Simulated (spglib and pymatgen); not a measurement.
Space group P6₃mc (No. 186); a = 4.759 Å, b = 4.759 Å, c = 7.480 Å, α = 90.00°, β = 90.00°, γ = 120.00°

```csv
atom,site,symmetry,x,y,z
Ho,2a,3m.,0.0000,0.0000,0.0136
Ag,2b,3m.,0.6667,0.3333,0.3336
Pb,2b,3m.,0.3333,0.6667,0.2326
```

Generate every atomic position in the conventional cell.

6 atoms, in fractional coordinates:

```csv
atom,x,y,z
Ho,0.0000,0.0000,0.0136
Ho,0.0000,0.0000,0.5136
Ag,0.3333,0.6667,0.8336
Ag,0.6667,0.3333,0.3336
Pb,0.3333,0.6667,0.2326
Pb,0.6667,0.3333,0.7326
```

Structure: Materials Project mp-31449, relaxed with DFT. Worked out with spglib and pymatgen to 0.01 Å.
